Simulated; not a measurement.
DFT, PBE, plane waves, the program's default PAW files: Ru(0001) slab of 6 layers, 1x1, S adatom, atoms displaced (Ru6S), unrelaxed, 7 atoms. Basis and mesh were picked for this test and aren't claimed converged.

```json
{
 "cell": "2.71, 2.71, 22.30 Å; 90, 90, 60°",
 "distance_to_the_nearest_atom": "2.08 to 2.70 Å",
 "task": "single point",
 "k mesh": "10×10×1",
 "hamiltonian.xc": "pbe",
 "kind_of_files": "paw",
 "scf.occupations.method": "fermi_dirac",
 "scf.occupations.width": "0.1 eV",
 "scf.initial_density.chi_scale": "0.1",
 "output.forces": "true",
 "binding of workers (--pin)": "off",
 "k-point pools (--kpoint-pools)": "1",
 "memory maximum (--max-ram)": "8GiB",
 "accuracy": "medium (default)",
 "basis.precision": "auto (default)",
 "basis.xc_grid": "2 (default)",
 "scf.eigensolver.kind": "auto (default)",
 "scf.convergence.dr2_threshold": "1e-07 (default)",
 "scf.lower_state_search": "light (default)",
 "k-points after symmetry": "52",
 "bands_at_the_start": "61",
 "electrons": "102",
 "plane waves at Γ": "2805",
 "cutoff (eV)": "420",
 "FFT grid": "20×20×150",
 "symmetry_operations": "1"
}
```

Settings of this run: scf.mixing.algorithm = broyden, scf.mixing.preconditioner = auto, scf.mixing.beta = 0.1, scf.algorithm = auto; 4 threads.

| iteration | dr2 (eV) | Hψ |
|---|---|---|
| 1 | 5.43e3 | 16940 |
| 2 | 4.22e3 | 4852 |
| 3 | 2.30e3 | 15139 |
| 4 | 2.15e3 | 3740 |
| 5 | 2.22e3 | 3528 |
| 6 | 2.42e3 | 3434 |
| 7 | 1.71e3 | 6094 |
| 8 | 1.33e3 | 4557 |
| 9 | 1.10e3 | 6025 |
| 10 | 1.57e2 | 9190 |
| 11 | 7.07e1 | 8235 |
| 12 | 1.09e2 | 7585 |
| 13 | 8.31e1 | 3677 |
| 14 | 4.75e1 | 4224 |
| … | … | … |
| 21 | 3.93e-1 | 3731 |
| 22 | 2.78e-2 | 4674 |
| 23 | 1.37e-2 | 4125 |
| 24 | 8.44e-3 | 4703 |
| 25 | 1.07e-3 | 4052 |
| 26 | 7.48e-4 | 5044 |
| 27 | 1.53e-4 | 3282 |
| 28 | 8.90e-5 | 4282 |
| … | … | … |
| 33 | 3.07e-6 | 4069 |
| 34 | 1.74e-6 | 3399 |
| 35 | 1.02e-6 | 4492 |
| 36 | 7.14e-7 | 3358 |
| 37 | 4.29e-7 | 4342 |
| 38 | 2.58e-7 | 3825 |
| 39 | 1.87e-7 | 3444 |
| 40 | 6.60e-8 | 13476 |

It converged after 40 SCF iterations (all cycles of the run, searches included).

Q: The cycle is slow. Which setting should be changed?

A: One answer among several that fit: scf.mixing.beta = 0.7 (13 SCF iterations (all cycles of the run, searches included)) or scf.mixing.beta = 0.3 (15 SCF iterations (all cycles of the run, searches included)) or scf.mixing.beta = not set (16 SCF iterations (all cycles of the run, searches included)) or scf.mixing.beta = 1 (16 SCF iterations (all cycles of the run, searches included)), all else kept. The first change moves the result by: energy under 0.001 meV/atom, forces (largest component) 0.053 meV/Å. Counts are of single runs.

Keys are those of the program.
